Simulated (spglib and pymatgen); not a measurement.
CdInGaS4 structure problem

```
CELL_PARAMETERS angstrom
      3.91374     0.00000     0.00000
     -1.95687     3.38940     0.00000
      0.00000     0.00000    25.36187
ATOMIC_POSITIONS crystal
  Cd 0.00000 0.00000 0.24608
  Cd 0.00000 0.00000 0.75392
  In 0.66667 0.33333 0.39749
  In 0.33333 0.66667 0.60251
  Ga 0.66667 0.33333 0.89770
  Ga 0.33333 0.66667 0.10230
  S  0.66667 0.33333 0.55747
  S  0.33333 0.66667 0.44253
  S  0.33333 0.66667 0.69708
  S  0.66667 0.33333 0.30292
  S  0.66667 0.33333 0.06558
  S  0.33333 0.66667 0.93442
  S  0.66667 0.33333 0.81038
  S  0.33333 0.66667 0.18962
```

Question: Convert this structure to an XYZ file.

Answer: 
```xyz
14
Lattice="3.9137 0.0000 0.0000 -1.9569 3.3894 0.0000 0.0000 0.0000 25.3619" Properties=species:S:1:pos:R:3 pbc="T T T"
Cd     0.0000     0.0000     6.2410
Cd     0.0000     0.0000    19.1208
In     1.9569     1.1298    10.0811
In     0.0000     2.2596    15.2808
Ga     1.9569     1.1298    22.7674
Ga     0.0000     2.2596     2.5945
S      1.9569     1.1298    14.1385
S      0.0000     2.2596    11.2234
S      0.0000     2.2596    17.6793
S      1.9569     1.1298     7.6826
S      1.9569     1.1298     1.6632
S      0.0000     2.2596    23.6986
S      1.9569     1.1298    20.5528
S      0.0000     2.2596     4.8091
```

Structure: Materials Project mp-630773, relaxed with DFT. Worked out with spglib and pymatgen to 0.01 Å.
